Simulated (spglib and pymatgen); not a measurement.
A powder of ErSnPt is hexagonal.

Simulated powder pattern, Cu Kα1, λ = 1.54056 Å (kinematic, ideal powder, no thermal factors, no anomalous dispersion; the 18 strongest lines at most, above 1 %, up to 2θ = 90°):

| 2θ (°) | I/Imax (%) |
|---|---|
| 23.92 | 14 |
| 26.30 | 11 |
| 32.94 | 85 |
| 35.84 | 100 |
| 36.91 | 32 |
| 42.07 | 49 |
| 43.55 | 37 |
| 45.53 | 28 |
| 48.97 | 7.8 |
| 51.11 | 9.8 |
| 56.43 | 10 |
| 59.99 | 15 |
| 63.71 | 29 |
| 66.50 | 8.5 |
| 67.59 | 34 |
| 77.77 | 11 |
| 77.91 | 12 |
| 84.30 | 9.2 |

**Question.** Index the lines and give the lattice centring and cell parameters.

**Answer.** Centring P, a = 7.4340 Å, b = 7.4340 Å, c = 3.9815 Å, α = 90.00°, β = 90.00°, γ = 120.00°. Lines: 23.92° (1 1 -2 0), 26.30° (1 0 -1 1), 32.94° (1 1 -2 1), 35.84° (2 0 -2 1), 36.91° (2 1 -3 0), 42.07° (3 0 -3 0), 43.55° (2 1 -3 1), 45.53° (0002), 48.97° (2 2 -4 0), 51.11° (3 1 -4 0), 56.43° (3 1 -4 1), 59.99° (2 1 -3 2), 63.71° (3 0 -3 2), 66.50° (4 1 -5 0), 67.59° (3 2 -5 1), 77.77° (2 0 -2 3), 77.91° (5 0 -5 1), 84.30° (4 1 -5 2). The structure behind the pattern has space group P-62m (No. 189); the lines alone need not fix it.

The structure is the DFT-relaxed one (GGA, GGA+U or r2SCAN) of Materials Project entry mp-1079826. Analysis: spglib and pymatgen, 0.01 Å.
